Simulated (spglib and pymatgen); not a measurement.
ZrSbPd structure problem

Here is the system:

```xyz
12
Lattice="6.8456 0.0000 0.0000 0.0000 4.3330 0.0000 0.0000 0.0000 7.9853" Properties=species:S:1:pos:R:3 pbc="T T T"
Zr     3.3154     3.2498     5.5530
Zr     3.5302     1.0833     2.4322
Zr     0.1074     1.0833     1.5604
Zr     6.7382     3.2498     6.4249
Sb     5.0013     3.2498     0.8308
Sb     1.8443     1.0833     7.1545
Sb     5.2671     1.0833     4.8234
Sb     1.5785     3.2498     3.1619
Pd     2.2802     3.2498     0.6096
Pd     4.5654     1.0833     7.3757
Pd     1.1426     1.0833     4.6022
Pd     5.7030     3.2498     3.3830
```

What is the symmetry of this crystal? Give space group, standard cell and sites.

Orthorhombic, point group mmm, Pearson symbol oP12; the primitive cell holds 12 atoms. Sites, in one of the equivalent choices of origin:

Space group Pnma (No. 62); a = 6.846 Å, b = 4.333 Å, c = 7.985 Å, α = 90.00°, β = 90.00°, γ = 90.00°

```tsv
atom	site	symmetry	x	y	z
Zr	4c	.m.	0.0157	0.2500	0.1954
Sb	4c	.m.	0.2306	0.7500	0.3960
Pd	4c	.m.	0.1669	0.2500	0.5763
```

Coordinates from mp-22036 of the Materials Project (computed, not measured). Worked out with spglib and pymatgen to 0.01 Å.
